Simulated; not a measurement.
Input (HF/3-21G): The .json file is the Basis Set Exchange's 3-21G.

Input for the program:
```yaml
crystal:
  periodic: [false, false, false]
  atoms:
    - {symbol: O, position_ang: [0.03189751, 1.36856156, -0.18075681]}
    - {symbol: C, position_ang: [0.00233532, 0.03592064, 0.38411087]}
    - {symbol: H, position_ang: [0.83975355, 1.83033991, 0.08096513]}
    - {symbol: H, position_ang: [0.01575651, 0.08837484, 1.46828298]}
    - {symbol: C, position_ang: [-1.32036487, -0.56360629, -0.08145093]}
    - {symbol: C, position_ang: [1.20385115, -0.77820352, -0.10491504]}
    - {symbol: H, position_ang: [-1.33387450, -0.59934419, -1.16359096]}
    - {symbol: H, position_ang: [1.20271904, -0.80088926, -1.18782079]}
    - {symbol: H, position_ang: [-2.14067988, 0.05980170, 0.24947304]}
    - {symbol: H, position_ang: [2.13694610, -0.33365911, 0.22844009]}
    - {symbol: H, position_ang: [-1.45056384, -1.56458884, 0.31228683]}
    - {symbol: H, position_ang: [1.15983330, -1.79319253, 0.27154871]}
basis:
  gaussian:
    orbitals: 3-21G.json
hamiltonian:
  xc: {name: HF}
phonons: {temperatures: {t_min: 298.15, t_max: 298.15, t_step: 100}}
```

Q: Which harmonic wavenumbers does it give?

A: 235, 279, 325, 387, 420, 497, 858, 1020, 1038, 1051, 1168, 1264, 1305, 1386, 1511, 1548, 1562, 1580, 1652, 1660, 1666, 1682, 3184, 3194, 3210, 3249, 3270, 3278, 3284, 3860 cm⁻¹ (unscaled; negative means imaginary).
